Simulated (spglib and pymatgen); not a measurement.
Here is the system:

```
CELL_PARAMETERS angstrom
      5.38352    -2.14224     0.00000
      5.38352     2.14224     0.00000
     -4.84164     0.00000     8.95614
ATOMIC_POSITIONS crystal
  Y  0.18396 0.18396 0.11136
  Y  0.81604 0.81604 0.88864
  Y  0.99998 0.99998 0.32762
  Y  0.00002 0.00002 0.67238
  Ge 0.35327 0.35327 0.43508
  Ge 0.64673 0.64673 0.56492
  Ge 0.48897 0.48897 0.12444
  Ge 0.51103 0.51103 0.87556
  Ru 0.27086 0.27086 0.62782
  Ru 0.72914 0.72914 0.37218
```

### Question
Find the space group, the conventional cell and the occupied Wyckoff positions.

### Answer
Monoclinic, point group 2/m, Pearson symbol mS20; the primitive cell holds 10 atoms. Sites, in one of the equivalent choices of origin:

Space group C2/m (No. 12); a = 10.767 Å, b = 4.284 Å, c = 10.181 Å, α = 90.00°, β = 118.40°, γ = 90.00°

| atom | site | symmetry | x | y | z |
|---|---|---|---|---|---|
| Y | 4i | m | 0.1840 | 0.0000 | 0.1114 |
| Y | 4i | m | 0.0000 | 0.0000 | 0.3276 |
| Ge | 4i | m | 0.3533 | 0.0000 | 0.4351 |
| Ge | 4i | m | 0.4890 | 0.0000 | 0.1244 |
| Ru | 4i | m | 0.2709 | 0.0000 | 0.6278 |

Coordinates from mp-1207905 of the Materials Project (computed, not measured). (spglib and pymatgen; tolerance 0.01 Å.)
